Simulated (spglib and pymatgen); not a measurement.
CeB2Ru in Pnma

Space group Pnma (No. 62); a = 5.9304 Å, b = 5.3823 Å, c = 6.4839 Å, α = β = γ = 90.00°

```csv
atom,site,symmetry,x,y,z
Ce,4c,.m.,0.0000,0.2500,0.3442
B,8d,1,0.1230,0.5893,0.0376
Ru,4c,.m.,0.1907,0.2500,0.8152
```

In the conventional cell, repeated periodically, the Ce atom at (0.0000, 0.2500, 0.3442) of the first cell is removed; no atom relaxes.

Task: What space group results, and how do the sites split?

Result: Monoclinic, point group m (order 2, from 8), Pearson symbol mP15. Sites in one of the equivalent settings:

Space group Pm (No. 6); a = 5.930 Å, b = 5.382 Å, c = 6.484 Å, α = 90.00°, β = 90.00°, γ = 90.00°

```tsv
atom	site	symmetry	x	y	z
Ce	1b	m	0.0000	0.5000	0.6558
Ce	1b	m	0.5000	0.5000	0.8442
Ce	1a	m	0.5000	0.0000	0.1558
B	2c	1	0.3770	0.1607	0.5376
B	2c	1	0.6230	0.3393	0.4624
B	2c	1	0.1230	0.3393	0.0376
B	2c	1	0.8770	0.1607	0.9624
Ru	1a	m	0.1907	0.0000	0.8152
Ru	1b	m	0.8093	0.5000	0.1848
Ru	1b	m	0.3093	0.5000	0.3152
Ru	1a	m	0.6907	0.0000	0.6848
```

Coordinates from mp-1188136 of the Materials Project (computed, not measured). (spglib and pymatgen; tolerance 0.01 Å.)
